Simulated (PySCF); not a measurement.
Gas-phase reaction: H2BNH2 + 2 N + 2 BH → 3 HBNH

Energies from PySCF (xtb for GFN2), thermal terms from the rigid-rotor harmonic-oscillator model, ideal gas at 1 bar. † marks an energy on the PBE0/def2-TZVP geometry and frequencies; other levels use their own. CCSD(T) freezes the core. 6-31G* has spherical d functions here. Open shells (unrestricted): N (multiplicity 4); the rest are closed-shell singlets. GFN2 has no spin-polarisation term. B3LYP is the form with VWN-RPA correlation. H2BNH2, HBNH: computed as isolated molecules; such fragments, hydroxides, amides, oligomers or adducts are transient or little studied in the gas. CCSD(T) isn't extrapolated to the basis-set limit; its ΔH°(298 K) is -1488.9 kJ in def2-SVP and -1513.9 kJ in def2-TZVPP. The harmonic model lacks anharmonicity and excited electronic states, which grow with temperature; levels with a mode under 35 cm⁻¹ are left out.

ΔH° and ΔS° at 298 K: B3LYP/6-31G* -1594 kJ, -250 J/K; CCSD(T)/def2-TZVPP† -1514 kJ, -249 J/K; GFN2-xTB -2495 kJ, -241 J/K.

With the heat capacities included, give log10 K (1 bar) at 500, 800, 1400, 1600, 1800 K from B3LYP/6-31G*, CCSD(T)/def2-TZVPP†, GFN2-xTB.


```
T (K)  B3LYP/6-31G*  CCSD(T)/def2-TZVPP†  GFN2-xTB
-----  ------------  -------------------  --------
500           153.5                145.1     248.1
800            91.0                 85.8     150.3
1400           46.4                 43.5      80.5
1600           39.0                 36.4      68.9
1800           33.2                 30.9      59.9
```
